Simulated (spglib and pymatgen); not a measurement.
Mg$_{3}$Tl: one structure

The cell below is in an arbitrary setting: basis, origin, orientation and order of atoms are not standard.

```cif
data_Mg3Tl
_chemical_formula_sum 'Mg3 Tl1'
_space_group_name_H-M_alt 'P 1'
_space_group_IT_number 1
_cell_length_a 6.32593
_cell_length_b 6.32593
_cell_length_c 7.74765
_cell_angle_alpha 35.264
_cell_angle_beta 35.264
_cell_angle_gamma 60.000
loop_
_space_group_symop_operation_xyz
  'x, y, z'
loop_
_atom_site_label
_atom_site_type_symbol
_atom_site_fract_x
_atom_site_fract_y
_atom_site_fract_z
_atom_site_occupancy
Mg1 Mg 0.04982 0.52543 0.76998 1
Mg2 Mg 0.04982 0.02543 0.76998 1
Mg3 Mg 0.54982 0.02543 0.76998 1
Tl1 Tl 0.54982 0.52543 0.76998 1
```

Reduce this cell to its standard setting and name the space group.

Cubic, point group m-3m, Pearson symbol cP4, Cu3Au type structure; the primitive cell holds 4 atoms. Sites, in one of the equivalent choices of origin:

Space group Pm-3m (No. 221); a = 4.473 Å, b = 4.473 Å, c = 4.473 Å, α = 90.00°, β = 90.00°, γ = 90.00°

```tsv
atom	site	symmetry	x	y	z
Mg	3c	4/mm.m	0.0000	0.5000	0.5000
Tl	1a	m-3m	0.0000	0.0000	0.0000
```

Coordinates from mp-1185786 of the Materials Project (computed, not measured). Worked out with spglib and pymatgen to 0.01 Å.
